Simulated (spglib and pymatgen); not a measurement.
Space group P6/mmm (No. 191); a = 4.9976 Å, b = 4.9976 Å, c = 9.7431 Å, α = 90.00°, β = 90.00°, γ = 120.00°

```json
[
 {"atom": "Er", "site": "1a", "symmetry": "6/mmm", "x": "0.0000", "y": "0.0000", "z": "0.0000"},
 {"atom": "Er", "site": "2e", "symmetry": "6mm", "x": "0.0000", "y": "0.0000", "z": "0.3423"},
 {"atom": "Co", "site": "2c", "symmetry": "-6m2", "x": "0.3333", "y": "0.6667", "z": "0.0000"},
 {"atom": "Co", "site": "3g", "symmetry": "mmm", "x": "0.5000", "y": "0.5000", "z": "0.5000"},
 {"atom": "Co", "site": "6i", "symmetry": "2mm", "x": "0.5000", "y": "0.5000", "z": "0.2016"},
 {"atom": "B", "site": "4h", "symmetry": "3m.", "x": "0.3333", "y": "0.6667", "z": "0.3497"}
]
```

### Question
How many optical modes are there at Γ, of which symmetry, and which show in IR and Raman spectra?

### Answer
Point group 6/mmm, 18 atoms in the primitive cell, 54 modes. Γ = 3A1g + 3B1g + B2g + 4E1g + 3E2g + 6A2u + 2B1u + 3B2u + 8E1u + 3E2u. Acoustic: A2u + E1u. IR active: 5A2u + 7E1u. Raman active: 3A1g + 4E1g + 3E2g. Silent: 3B1g + B2g + 2B1u + 3B2u + 3E2u. (Labels as in phonopy's character tables, standard setting.)

Coordinates from mp-1181434 of the Materials Project (computed, not measured). Worked out with spglib and pymatgen to 0.01 Å.
